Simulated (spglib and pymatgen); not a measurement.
Space group Pna2₁ (No. 33); a = 10.335 Å, b = 8.325 Å, c = 3.874 Å, α = 90.00°, β = 90.00°, γ = 90.00°

```json
[
 {"atom": "Ag", "site": "4a", "symmetry": "1", "x": "0.0775", "y": "0.9113", "z": "0.2460"},
 {"atom": "B", "site": "4a", "symmetry": "1", "x": "0.1631", "y": "0.2539", "z": "0.0893"},
 {"atom": "B", "site": "4a", "symmetry": "1", "x": "0.1870", "y": "0.5401", "z": "0.2799"},
 {"atom": "B", "site": "4a", "symmetry": "1", "x": "0.4712", "y": "0.1017", "z": "0.3214"},
 {"atom": "O", "site": "4a", "symmetry": "1", "x": "0.0341", "y": "0.2550", "z": "0.1829"},
 {"atom": "O", "site": "4a", "symmetry": "1", "x": "0.2046", "y": "0.1102", "z": "0.9596"},
 {"atom": "O", "site": "4a", "symmetry": "1", "x": "0.2353", "y": "0.3887", "z": "0.1282"},
 {"atom": "O", "site": "4a", "symmetry": "1", "x": "0.1336", "y": "0.6471", "z": "0.0305"},
 {"atom": "O", "site": "4a", "symmetry": "1", "x": "0.0728", "y": "0.4923", "z": "0.5229"}
]
```

Primitive lattice vectors (Å):
```
10.3349   0.0000   0.0000
 0.0000   8.3252   0.0000
 0.0000   0.0000   3.8736
```

Q: Give the reciprocal lattice vectors (with 2π) and the volume of the Brillouin zone.

A: rows in 1/Å:
```
0.6080  0.0000  0.0000
0.0000  0.7547  0.0000
0.0000  0.0000  1.6221
```

Zone volume 0.7443 Å⁻³.

Q: How many irreducible k-points remain of a Γ-centred 4×4×9 mesh, with time reversal?

A: 45 of 144.

Structure: Materials Project mp-1194753, relaxed with DFT. Analysis: spglib and pymatgen, 0.01 Å.
